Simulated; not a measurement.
A geometry optimisation was started from the structure below. [Ga(Me)2Cl]+, start shape: T-shaped, trans C/Cl.

```xyz
10

Ga    -0.9370    -0.0059     0.7181
C      1.1053    -0.0059     0.7181
H      1.4737     0.9325     0.2942
H      1.5198    -0.8361     0.1444
H      1.4705    -0.0693     1.7468
C     -0.9370    -0.0059    -1.3242
H     -0.1945    -0.7194    -1.6924
H     -0.6524     0.9846    -1.6896
H     -1.9114    -0.2685    -1.7388
Cl    -0.9370    -0.0059     2.8233
```
Charge +1, spin multiplicity 2.

Task: What does the optimisation end at, by PBE/def2-TZVP, unrestricted as run?

Result: After 54 energy evaluations the energy has fallen by 19.7 kcal/mol and the intended bonds are there, in a shape that is trigonal planar. The end point (C1): very flat minimum (lowest mode 18 cm⁻¹; its symmetry is not resolved).

Final distances Ga1–C2 2.032 Å, Ga1–C6 2.077 Å, Ga1–Cl10 2.103 Å; angles at Ga1 110, 120, 129°.

At the end point <S²> = 0.76. Bonds are judged by distance (1.2 times the sum of covalent radii, 1.32 for bridging hydrogen, 1.5 where pieces are held stiffly; atoms across a flat four-ring of two O, N, S or halogen bridges, and doubly bridged s-block atoms, are not joined).
